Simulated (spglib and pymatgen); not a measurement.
**Li$_{4}$H$_{4}$Rh in I4/m**

Space group I4/m (No. 87); a = 6.220 Å, b = 6.220 Å, c = 4.089 Å, α = 90.00°, β = 90.00°, γ = 90.00°

```
atom  site  symmetry       x       y       z
----  ----  --------  ------  ------  ------
Li      8h       m..  0.2205  0.3857  0.0000
H       8h       m..  0.2651  0.0663  0.0000
Rh      2a     4/m..  0.0000  0.0000  0.0000
```

Q: Which tensor components does the point group allow?

A: 
```
Quantity                                                                                          Value
------------------------  -----------------------------------------------------------------------------
Point group                                                                                         4/m
Centre of inversion                                                                                 yes
Chiral (Sohncke) group                                                                               no
Spontaneous polarisation                                                                      forbidden
Dielectric tensor                                                 2 independent; non-zero ε11, ε22, ε33
Piezoelectric tensor                                                                           all zero
Elastic tensor            7 independent; non-zero C11, C12, C13, C16, C22, C23, C26, C33, C44, C55, C66
```

(Cartesian frame: a along x, b in the xy plane; Voigt indices.)

Coordinates from mp-27797 of the Materials Project (computed, not measured). (spglib and pymatgen; tolerance 0.01 Å.)
